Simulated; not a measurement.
# (CdO)1(HfN)2 [001] superlattice, started as rocksalt type: phonons and vibrational spectra

How does (CdO)1(HfN)2 [001] superlattice, started as rocksalt type vibrate, and is this structure a minimum?

Program: an electronic-structure code. Level of theory: DFT LDA, scalar-relativistic, plane waves, PAW. Results are calculated unless marked as measured.

The structure was built from a prototype and need not be the compound's stable phase.

**1. Set-up**

It takes space group I4/mmm (No. 139, tetragonal). The conventional cell has a = 3.236 Å, b = 3.236 Å, c = 13.730 Å, α = 90.00°, β = 90.00°, γ = 90.00°. Cd has 4 O at 2.29 Å and 2 N at 2.29 Å nearest. Nearest to Hf lie 5 N at 2.29 Å and 1 O at 2.29 Å. N has 5 Hf at 2.29 Å and 1 Cd at 2.29 Å nearest. Nearest to O lie 4 Cd at 2.29 Å and 2 Hf at 2.29 Å. Farther neighbours and most contacts between anions are not listed.

Structure file:

```
Cd Hf N O
1.0
     2.28833    2.28833    0.00000
    -2.28833    2.28833    0.00000
     2.28833    0.00000    6.86500
Cd Hf N O
1 2 2 1
Direct
  0.00000 0.00000 0.00000
  0.33333 0.66667 0.33333
  0.66667 0.33333 0.66667
  0.83333 0.16667 0.33333
  0.16667 0.83333 0.66667
  0.50000 0.50000 0.00000
```

**2. Rough relaxation**

A rough relaxation comes first, because large forces or stress need no tight tolerances yet.

File input.yaml:

```yaml
crystal:
  lattice:
    - [2.28833, 2.28833, 0.0]
    - [-2.28833, 2.28833, 0.0]
    - [2.28833, 0.0, 6.865]
  atoms:
    - { symbol: Cd, position: [0.0, 0.0, 0.0] }
    - { symbol: Hf, position: [0.333333, 0.666667, 0.333333] }
    - { symbol: Hf, position: [0.666667, 0.333333, 0.666667] }
    - { symbol: "N", position: [0.833333, 0.166667, 0.333333] }
    - { symbol: "N", position: [0.166667, 0.833333, 0.666667] }
    - { symbol: O, position: [0.5, 0.5, 0.0] }
kpoints:
  mp_grid: { grid: [6, 6, 6] }
hamiltonian:
  xc: lda
scf:
  occupations: { method: gaussian, width: 0.1 }
output:
  forces: true
  stress: true
  eigenvalues: true
relax:
  adjacent_minimum: "off"
  f_tol: 0.05
  max_steps: 80
  cell: { stress_tol: 0.5 }
```

Run with:

```sh
$ dft run input.yaml --threads 8 --pin off --max-ram 14336MiB --backend cpu --events-out ev --progress --plain --runs-dir out
```

Numbers of over 12 decimals in the logs are rounded to 6 here.

Log:

```text
[...]
cell:  # Å, volume = 70.1233 Å³
    - [2.245072, 2.245072, 0.0]
    - [-2.245072, 2.245072, 0.0]
    - [2.245072, 0, 6.956196]
  atoms:
    - { symbol: Cd, position: [0, 0, 0] }
    - { symbol: Hf, position: [0.328492, 0.671508, 0.343017] }
    - { symbol: Hf, position: [0.671508, 0.328492, 0.656983] }
    - { symbol: N, position: [0.829939, 0.170061, 0.340121] }
    - { symbol: N, position: [0.170061, 0.829939, 0.659879] }
    - { symbol: O, position: [0.5, 0.5, 0] }
[key lines of the parts left out:]
SCF converged after 6 iterations
Free energy (F): -40381.142302 eV
Fermi energy:    21.147539 eV
P = ⅓ Tr σ = -0.0770 GPa (-0.770 kbar)
```

Elapsed: 6.6 s, on 8 threads of Arm Neoverse V2, shared host; peak memory 0.56 GiB; 43 s of CPU time.

Relaxation path:

| step | energy less that of the first step (eV) | largest force component (eV/Å) | pressure (GPa) | volume (Å³) |
| --- | --- | --- | --- | --- |
| 1 | 0.0000 | 1.0240 | -7.57 | 71.90 |
| 2 | -0.1312 | 0.2174 | 5.27 | 68.42 |
| 3 | -0.1630 | 0.2007 | -0.02 | 69.94 |
| 4 | -0.1703 | 0.0567 | -0.28 | 70.15 |
| 5 | -0.1710 | 0.0038 | 0.02 | 70.12 |
| 6* | -0.1656 | 0.0053 | -0.08 | 70.12 |

Relaxation steps marked * repeat the geometry before them on a plane-wave basis chosen anew for their cell, so energy and pressure can jump there.

Forces are held to the 16 operations that the run works with; a distortion that breaks them can't arise in this run.

| conventional cell, symmetrised | before | after | change |
| --- | --- | --- | --- |
| a (Å) | 3.236 | 3.175 | -1.9 % |
| b (Å) | 3.236 | 3.175 | -1.9 % |
| c (Å) | 13.730 | 13.912 | +1.3 % |
| volume (Å³/atom) | 11.98 | 11.69 | -2.5 % |

The atoms that moved most (Å, as changes of fractional coordinates times the final cell):

| atom | dx | dy | dz | length |
| --- | --- | --- | --- | --- |
| Hf2 | 0.000 | 0.000 | 0.067 | 0.067 |
| Hf3 | 0.000 | 0.000 | -0.067 | 0.067 |
| N4 | 0.000 | 0.000 | 0.047 | 0.047 |
| N5 | 0.000 | 0.000 | -0.047 | 0.047 |

The relaxed structure:

```
Cd Hf N O
1.0
     2.24507    2.24507    0.00000
    -2.24507    2.24507    0.00000
     2.24507    0.00000    6.95620
Cd Hf N O
1 2 2 1
Direct
  0.00000 0.00000 0.00000
  0.32849 0.67151 0.34302
  0.67151 0.32849 0.65698
  0.82994 0.17006 0.34012
  0.17006 0.82994 0.65988
  0.50000 0.50000 0.00000
```

This step gave:

```
pressure          : -0.07701 GPa
volume per atom   : 11.69 Å³
gap on the k-mesh : 0 eV
```

In this step the volume went from 11.98 to 11.69 Å³/atom.

**3. Bringing the structure to rest**

Harmonic phonons are second derivatives at a point where the forces vanish, and they are wanted at zero stress, so atoms and cell are relaxed first.

File input.yaml:

```yaml
crystal:
  lattice:
    - [2.245071914, 2.245071914, 0.0]
    - [-2.245071914, 2.245071914, 0.0]
    - [2.245071914, 0.0, 6.9561959124]
  atoms:
    - { symbol: Cd, position: [0.0, 0.0, 0.0] }
    - { symbol: Hf, position: [0.3284917398, 0.6715082602, 0.3430165203] }
    - { symbol: Hf, position: [0.6715082602, 0.3284917398, 0.6569834797] }
    - { symbol: "N", position: [0.8299392955, 0.1700607045, 0.340121409] }
    - { symbol: "N", position: [0.1700607045, 0.8299392955, 0.659878591] }
    - { symbol: O, position: [0.5, 0.5, 0.0] }
kpoints:
  mp_grid: { grid: [12, 12, 12] }
hamiltonian:
  xc: lda
scf:
  occupations: { method: gaussian, width: 0.1 }
output:
  forces: true
  stress: true
  eigenvalues: true
relax:
  adjacent_minimum: "off"
  f_tol: 0.005
  max_steps: 80
  cell: { stress_tol: 0.05 }
```

Log:

```text
[...]
Crystal: 6 atoms, lattice volume = 70.123 Å³
Basis set: ecut = 420 eV, 1395 PW (Γ)
Bands: 53, of which v1, the nominal top of the filled ones, is band 44 counted from 1 (43 counted from 0)
Symmetry: 16 space group operations
[...]
k-points: 163 of 1728
[...]
- [2.241431, 2.241431, 0.0]
    - [-2.241431, 2.241431, 0.0]
    - [2.241431, 0, 6.977785]
  atoms:
    - { symbol: Cd, position: [0, 0, -1.8183825621006842e-19] }
    - { symbol: Hf, position: [0.327405, 0.672595, 0.345189] }
    - { symbol: Hf, position: [0.672595, 0.327405, 0.654811] }
    - { symbol: N, position: [0.831433, 0.168567, 0.337133] }
    - { symbol: N, position: [0.168567, 0.831433, 0.662867] }
    - { symbol: O, position: [0.5, 0.5, -1.8183825621006842e-19] }
[key lines of the parts left out:]
SCF converged after 6 iterations
Free energy (F): -40381.164315 eV
Fermi energy:    21.104207 eV
P = ⅓ Tr σ = -0.0245 GPa (-0.245 kbar)
```

Run time: 22 s. Hardware: 8 threads; peak memory 0.82 GiB.

Relaxation path:

| step | energy less that of the first step (eV) | largest force component (eV/Å) | pressure (GPa) | volume (Å³) |
| --- | --- | --- | --- | --- |
| 1 | 0.0000 | 0.2025 | -0.07 | 70.12 |
| 2 | -0.0057 | 0.1092 | -0.04 | 70.14 |
| 3 | -0.0069 | 0.0211 | 0.03 | 70.10 |
| 4 | -0.0069 | 0.0014 | -0.02 | 70.11 |
| 5* | -0.0069 | 0.0017 | -0.02 | 70.11 |

Relaxation steps marked * repeat the geometry before them on a plane-wave basis chosen anew for their cell, so energy and pressure can jump there.

Forces are held to the 16 operations that the run works with; a distortion that breaks them can't arise in this run.

| conventional cell, symmetrised | before | after | change |
| --- | --- | --- | --- |
| a (Å) | 3.175 | 3.170 | -0.2 % |
| b (Å) | 3.175 | 3.170 | -0.2 % |
| c (Å) | 13.912 | 13.956 | +0.3 % |
| volume (Å³/atom) | 11.69 | 11.69 | -0.0 % |

The atoms that moved most (Å, as changes of fractional coordinates times the final cell):

| atom | dx | dy | dz | length |
| --- | --- | --- | --- | --- |
| N5 | 0.000 | 0.000 | 0.021 | 0.021 |
| N4 | 0.000 | 0.000 | -0.021 | 0.021 |
| Hf2 | 0.000 | 0.000 | 0.015 | 0.015 |
| Hf3 | 0.000 | 0.000 | -0.015 | 0.015 |

Final coordinates:

```cif
data_structure
_symmetry_space_group_name_H-M 'P 1'
_symmetry_Int_Tables_number 1
_cell_length_a 3.1699
_cell_length_b 3.1699
_cell_length_c 7.3289
_cell_angle_alpha 102.489
_cell_angle_beta 77.511
_cell_angle_gamma 90.000
_cell_volume 70.11
loop_
_atom_site_label
_atom_site_type_symbol
_atom_site_fract_x
_atom_site_fract_y
_atom_site_fract_z
_atom_site_occupancy
Cd1 Cd 0.00000 0.00000 0.00000 1
Hf2 Hf 0.32741 0.67259 0.34519 1
Hf3 Hf 0.67259 0.32741 0.65481 1
N4 N 0.83143 0.16857 0.33713 1
N5 N 0.16857 0.83143 0.66287 1
O6 O 0.50000 0.50000 0.00000 1
```

This step gave:

- pressure: -0.02447 GPa

In this step the volume went from 11.69 to 11.69 Å³/atom.

**4. Relaxing to small forces for the phonons**

Phonons need a cell at rest on their own settings, so the relaxation is repeated with tight tolerances on forces and stress on the k mesh and occupations of the first response run.

File input.yaml:

```yaml
crystal:
  lattice:
    - [2.241430672, 2.241430672, 0.0]
    - [-2.241430672, 2.241430672, 0.0]
    - [2.241430672, 0.0, 6.9777847709]
  atoms:
    - { symbol: Cd, position: [0.0, 0.0, 0.0] }
    - { symbol: Hf, position: [0.3274052708, 0.6725947292, 0.3451894584] }
    - { symbol: Hf, position: [0.6725947292, 0.3274052708, 0.6548105416] }
    - { symbol: "N", position: [0.8314332877, 0.1685667123, 0.3371334247] }
    - { symbol: "N", position: [0.1685667123, 0.8314332877, 0.6628665753] }
    - { symbol: O, position: [0.5, 0.5, 0.0] }
kpoints:
  mp_grid: { grid: [12, 12, 12] }
hamiltonian:
  xc: lda
scf:
  occupations: { method: methfessel_paxton, width: 0.2 }
output:
  forces: true
  stress: true
  eigenvalues: true
relax:
  adjacent_minimum: "off"
  f_tol: 0.001
  max_steps: 60
  cell: { stress_tol: 0.01 }
```

Log:

```text
[...]
Crystal: 6 atoms, lattice volume = 70.113 Å³
Basis set: ecut = 420 eV, 1395 PW (Γ)
Bands: 53, of which v1, the nominal top of the filled ones, is band 44 counted from 1 (43 counted from 0)
[... 1 set-up line left out ...]
[...]
k-points: 163 of 1728
[...]
cell:  # Å, volume = 70.1062 Å³
    - [2.241213, 2.241213, 0.0]
    - [-2.241213, 2.241213, 0.0]
    - [2.241213, 0, 6.978469]
  atoms:
    - { symbol: Cd, position: [0, 0, 0] }
    - { symbol: Hf, position: [0.327361, 0.672639, 0.345278] }
    - { symbol: Hf, position: [0.672639, 0.327361, 0.654722] }
    - { symbol: N, position: [0.831476, 0.168524, 0.337049] }
    - { symbol: N, position: [0.168524, 0.831476, 0.662951] }
    - { symbol: O, position: [0.5, 0.5, 0] }
[key lines of the parts left out:]
SCF converged after 7 iterations
Free energy (F): -40381.160229 eV
Fermi energy:    21.109958 eV
P = ⅓ Tr σ = -0.0028 GPa (-0.028 kbar)
```

Elapsed: 29 s, on 8 threads; peak memory 0.83 GiB.

Little changed from the start: no atom moved by 0.005 Å and no cell edge by 0.1 %.

This step gave:

```yaml
pressure: -0.002781 GPa
volume_per_atom: 11.68 Å³
```

The largest force component left is 0.15 meV/Å and the pressure is -0.003 GPa, within the tolerances set. The cell now holds 11.68 Å³/atom.

**5. Zone-centre response**

The zone centre is the only wavevector solved here; it holds the modes that light can see, as far as symmetry allows. No field response is asked, since the mesh shows no gap.

File input.yaml:

```yaml
crystal:
  lattice:
    - [2.241213448, 2.241213448, 0.0]
    - [-2.241213448, 2.241213448, 0.0]
    - [2.241213448, 0.0, 6.9784694909]
  atoms:
    - { symbol: Cd, position: [0.0, 0.0, 0.0] }
    - { symbol: Hf, position: [0.32736112, 0.67263888, 0.3452777599] }
    - { symbol: Hf, position: [0.67263888, 0.32736112, 0.6547222401] }
    - { symbol: "N", position: [0.8314756613, 0.1685243387, 0.3370486774] }
    - { symbol: "N", position: [0.1685243387, 0.8314756613, 0.6629513226] }
    - { symbol: O, position: [0.5, 0.5, 0.0] }
kpoints:
  mp_grid: { grid: [12, 12, 12] }
hamiltonian:
  xc: lda
scf:
  occupations: { method: methfessel_paxton, width: 0.2 }
output:
  eigenvalues: true
phonons:
  method: dfpt
```

Log:

```text
Warning: crystal.symmetry: narrowed to the stabiliser of the run's FFT grids — unitary ops 16 → 4. A phonons.method: dfpt run fills in the rows of the dynamical matrix that it does not solve by its symmetry operations, which is exact only for operations that map its FFT grids onto themselves: filled in by any other, the frequencies could depend on the order in which like atoms are typed, or, by more than the grids' own error, on where the crystal sits among the grids' points. Excluded: 12 operations. The run can therefore solve more perturbations, solve them on more k-points, or both, and cost more. [rest of the remark cut]
[...]
Crystal: 6 atoms, lattice volume = 70.106 Å³
Basis set: ecut = 420 eV, 1395 PW (Γ), exchange–correlation on 48×48×100 points (8 copies of the dense FFT grid, shifted against one another)
Bands: 53, of which v1, the nominal top of the filled ones, is band 44 counted from 1 (43 counted from 0)
[... 1 set-up line left out ...]
k-points: 476 of 1728 (irreducible under 2 space group operations, time reversal used)
[...]
SCF iter   1: F=—  HF=-40381.197074 eV  |F-HF|=—  |Δ(HF+E_count)|=         —  Δρ=1.37e-2  dr2=1.58e-1  ethr=1.77e-3  ⟨swp⟩=5.1  Hψ=74985  notcnv=0  defer=6
[...]
SCF iter  14: F=-40381.160231 eV  HF=-40381.160231 eV  |F-HF|=7.28e-12  |Δ(HF+E_count)|=  2.18e-11  S|Δr|=    0.00e0  Δρ=5.28e-8  dr2=2.52e-12  ethr=1.00e-12  ⟨swp⟩=10.3  Hψ=122466  notcnv=0
SCF 1 converged in 14 iterations: F = -40381.160231 eV  dr2 = 2.52e-12
[...]
DFPT response loops at Γ: preconditioner auto → Kerker (q_TF=auto, 2.834 Å⁻¹) (partly filled bands, converged f_vac=0.000); β = 1.00, the filter's whole step (`scf.mixing.beta` (0.50) is not read by the response loops under this deck's `scf.mixing.preconditioner`; to damp them name `kerker` or `kerker_dos`, under which they read `scf.mixing.beta`, and type it under 1.00, their step now; both keys bind the ground state too); Broyden in place of MSR1
SCF converged after 14 iterations
[...]
Free energy (F): -40381.160231 eV
[...]
Internal energy: -40381.160916 eV  (E = F + TS)
E sigma→0 (E₀):  -40381.160402 eV
Entropy (-TS):   0.000685 eV (0.114 meV/atom)
Fermi energy:    21.109958 eV
[...]
--- Band table (eV; the first three rows and the last of 476) ---
  k-point 0: bands = [... 40 lower, 17.8834, 17.8872, 18.1762, 18.1762, 19.8696, 20.0876, 22.1908, 22.1908, ... 5 higher]
  k-point 1: bands = [... 40 lower, 17.8790, 17.8893, 18.1792, 18.1792, 19.8666, 20.2443, 22.1994, 22.1994, ... 5 higher]
  k-point 2: bands = [... 40 lower, 17.8673, 17.8951, 18.1871, 18.1871, 19.8584, 20.6213, 22.2233, 22.2233, ... 5 higher]
  k-point 475: bands = [... 40 lower, 16.8177, 17.1454, 17.2218, 19.3295, 19.6068, 23.5314, 23.7033, 24.0235, ... 5 higher]
--- Phonons (Γ-DFPT): 12 representative perturbations + reference, on 476 of 1728 k-points (Σ response iterations 45) ---
  ASR residual: 5.223e-5 → 0.000e0 eV/Å²; symmetrization residual: 1.083e-5 eV/Å²
  The last average, over the group as it would stand without the narrowing to the FFT grids, took up to 1.087e-5 eV/Å² of the zone centre's force constants
  ASR residual per site (eV/Å²): 3.98e-5 3.38e-5 3.38e-5 1.06e-5 1.06e-5 5.22e-5
  Γ frequencies (cm⁻¹): 0.00 0.00 0.00 82.45 82.45 120.91 120.91 125.93 164.20 172.59 393.91 408.25 408.25 462.68 462.68 466.48 466.48 530.25
  non-analytic LO–TO correction: not included (Born effective charges unavailable; polar crystals: no LO–TO splitting at Γ)
```

Elapsed: 6.3 min, on 8 threads; peak memory 5.4 GiB; 46 min of CPU time.

Reading the cycles: dr2 is the Hartree energy of the density residual (eV), the measure of convergence; HF is the Harris–Foulkes estimate of the energy, which meets the free energy F at convergence.

Numbers from this step:

```
sum-rule residual before enforcement                    : 5.22e-5 eV/Å²
point group                                             : 4/mmm
highest optical mode at the zone centre (no LO-TO term) : 530.2 cm⁻¹
lowest optical zone-centre mode                         : 82.45 cm⁻¹
```

Patterns of degenerate modes are one choice out of their space. The modes at Γ (shares of kinetic energy by element, %):

| mode | frequency (cm⁻¹) | symmetry | Cd % | Hf % | N % | O % |
| --- | --- | --- | --- | --- | --- | --- |
| 1 | 0.0 | acoustic | 22 | 70 | 5 | 3 |
| 2 | 0.0 | acoustic | 22 | 70 | 5 | 3 |
| 3 | 0.0 | acoustic | 22 | 70 | 5 | 3 |
| 4 | 82.5 | Eu | 69 | 23 | 2 | 6 |
| 5 | 82.5 | Eu | 69 | 23 | 2 | 6 |
| 6 | 120.9 | Eg | 0 | 95 | 5 | 0 |
| 7 | 120.9 | Eg | 0 | 95 | 5 | 0 |
| 8 | 125.9 | A2u | 43 | 3 | 2 | 51 |
| 9 | 164.2 | A1g | 0 | 98 | 2 | 0 |
| 10 | 172.6 | A2u | 34 | 24 | 1 | 41 |
| 11 | 393.9 | A1g | 0 | 2 | 98 | 0 |
| 12 | 408.2 | Eu | 9 | 0 | 0 | 91 |
| 13 | 408.2 | Eu | 9 | 0 | 0 | 91 |
| 14 | 462.7 | Eg | 0 | 5 | 95 | 0 |
| 15 | 462.7 | Eg | 0 | 5 | 95 | 0 |
| 16 | 466.5 | Eu | 0 | 8 | 92 | 0 |
| 17 | 466.5 | Eu | 0 | 8 | 92 | 0 |
| 18 | 530.2 | A2u | 1 | 3 | 91 | 5 |

Displacements in mode 4 (82.5 cm⁻¹), the largest set to 1:
```
Cd1  0.00  1.00  0.00
Hf2  0.00 -0.32  0.00
Hf3  0.00 -0.32  0.00
N4   0.00 -0.37  0.00
N5   0.00 -0.37  0.00
O6   0.00  0.77  0.00
```

Displacements in mode 13 (408.2 cm⁻¹), the largest set to 1:
```
Cd1  0.00 -0.12  0.00
Hf2  0.00 -0.01  0.00
Hf3  0.00 -0.01  0.00
N4   0.00  0.05  0.00
N5   0.00  0.05  0.00
O6   0.00  1.00  0.00
```

Before it was imposed, the acoustic sum rule was missed by 5.2e-5 eV/Å². Small misses are needed for a sound result but don't prove that mesh and cutoff are converged. The lowest optical mode is real, 82.5 cm⁻¹.

**6. Isotope substitution, element Cd, natural mass 112.414 amu**

An isotope changes the mass and not the force constants, so no new electronic calculation is needed; the shifts show which modes move this element.

The same force constants with the mass of Cd changed from 112.414 to 115.905 u (phonopy, no LO-TO term). Both lists are sorted by frequency; levels can cross, so a row need not hold one and the same mode. Modes under 3 cm⁻¹ are left out. Isotope shifts, by row:

| q | rank | natural mass (cm⁻¹) | changed mass (cm⁻¹) |
| --- | --- | --- | --- |
| 0 0 0 | 4 | 82.45 | 81.59 |
| 0 0 0 | 5 | 82.45 | 81.59 |
| 0 0 0 | 6 | 120.9 | 120.9 |
| 0 0 0 | 7 | 120.9 | 120.9 |
| 0 0 0 | 8 | 125.9 | 125.1 |
| 0 0 0 | 9 | 164.2 | 164.2 |
| 0 0 0 | 10 | 172.6 | 171.7 |
| 0 0 0 | 11 | 393.9 | 393.9 |
| 0 0 0 | 12 | 408.2 | 407.7 |
| 0 0 0 | 13 | 408.2 | 407.7 |
| 0 0 0 | 14 | 462.7 | 462.7 |
| 0 0 0 | 15 | 462.7 | 462.7 |
| 0 0 0 | 16 | 466.5 | 466.5 |
| 0 0 0 | 17 | 466.5 | 466.5 |
| 0 0 0 | 18 | 530.2 | 530.2 |

A mode of this element alone would shift by -1.52 %. The highest zone-centre frequency without the field goes from 530.2 to 530.2 cm⁻¹ (-0.0 %). The product of the frequency ratios over all optical modes at Γ is 0.965; the product rule, (m/m′)^(3k/2) (M′/M)^(3/2) with k = 1 such atoms and M the mass of the cell, gives 0.965.

**7. Isotope substitution, element Hf, natural mass 178.486 amu**

The same for Hf, from 178.49 to 173.94 u.

A mode of this element alone would shift by +1.30 %. The highest zone-centre frequency without the field goes from 530.2 to 530.5 cm⁻¹ (+0.0 %). The product of the frequency ratios over all optical modes at Γ is 1.052; the product rule, (m/m′)^(3k/2) (M′/M)^(3/2) with k = 2 such atoms and M the mass of the cell, gives 1.052.

**8. Another isotope, element N, natural mass 14.007 amu**

The same for N, from 14.01 to 15.00 u.

A mode of this element alone would shift by -3.37 %. The highest zone-centre frequency without the field goes from 530.2 to 513.9 cm⁻¹ (-3.1 %). The product of the frequency ratios over all optical modes at Γ is 0.819; the product rule, (m/m′)^(3k/2) (M′/M)^(3/2) with k = 2 such atoms and M the mass of the cell, gives 0.819.

**9. Another isotope, element O, natural mass 15.999 amu**

The same for O, from 16.00 to 18.00 u.

A mode of this element alone would shift by -5.72 %. The highest zone-centre frequency without the field goes from 530.2 to 528.9 cm⁻¹ (-0.3 %). The product of the frequency ratios over all optical modes at Γ is 0.843; the product rule, (m/m′)^(3k/2) (M′/M)^(3/2) with k = 1 such atoms and M the mass of the cell, gives 0.843.

**10. What came out**

| Item | Value |
| --- | --- |
| space group after relaxation (within 0.01 Å) | I4/mmm |
| volume per atom | 11.7 Å³ |
| electronic character | no gap on this mesh |
| highest optical mode at the zone centre (no LO-TO term) | 530 cm⁻¹ |
| lowest optical zone-centre mode | 82.5 cm⁻¹ |
| imaginary modes at Γ (the only wavevector solved) | none |

In words: The structure is stable against zone-centre distortions, since no mode there is imaginary; other wavevectors were not solved, so zone-boundary instabilities are untested. The optical modes at Γ span 82 to 530 cm⁻¹. No dispersion was computed. The highest mode in this list at Γ, 530.2 cm⁻¹, is mostly motion of N (91 % of the kinetic energy). With no gap, or one that is small against the smearing, the frequencies hang on the k mesh and the smearing, most of all near Kohn anomalies. Spin-orbit coupling is left out, which can matter for the heavy elements here. The starting cell was built on a prototype and not taken from a measurement, so the phase need not exist. These are harmonic frequencies at zero temperature: anharmonic shifts, linewidths and thermal expansion are left out.

[Logs are printed without paths, hosts, clocks, repeated set-up lines and the standing remarks that a program may print on its own settings, such as how far it seeks lower states.]

[Hosts, paths, dates, database ids (printed as entryN), source tags and the programs' standing remarks are cut or masked in the printed files.]
